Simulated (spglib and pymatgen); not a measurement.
**Rb2NaInCl6: a form to analyse**

Space group Fm-3m (No. 225); a = 10.607 Å, b = 10.607 Å, c = 10.607 Å, α = 90.00°, β = 90.00°, γ = 90.00°

| atom | site | symmetry | x | y | z |
|---|---|---|---|---|---|
| Rb | 8c | -43m | 0.2500 | 0.2500 | 0.2500 |
| Na | 4b | m-3m | 0.5000 | 0.5000 | 0.5000 |
| In | 4a | m-3m | 0.0000 | 0.0000 | 0.0000 |
| Cl | 24e | 4m.m | 0.0000 | 0.0000 | 0.2395 |

### Question
List the spots of the zero-order Laue zone for the beam along [010].

### Answer
one of each Friedel pair, out to 0.57 1/Å (kinematic intensities, thin crystal, no double diffraction; above 0.5 % of the strongest):

```
hkl     g (1/Å)  d (Å)  I (%)
------  -------  -----  -----
200       0.189  5.303    1.9
002       0.189  5.303    1.9
202       0.267  3.750     16
2 0 -2    0.267  3.750     16
400       0.377  2.652    100
004       0.377  2.652    100
402       0.422  2.372    1.1
4 0 -2    0.422  2.372    1.1
204       0.422  2.372    1.1
2 0 -4    0.422  2.372    1.1
404       0.533  1.875     53
4 0 -4    0.533  1.875     53
600       0.566  1.768    0.8
006       0.566  1.768    0.8
```

Structure: Materials Project mp-989547, relaxed with DFT. Analysis: spglib and pymatgen, 0.01 Å.
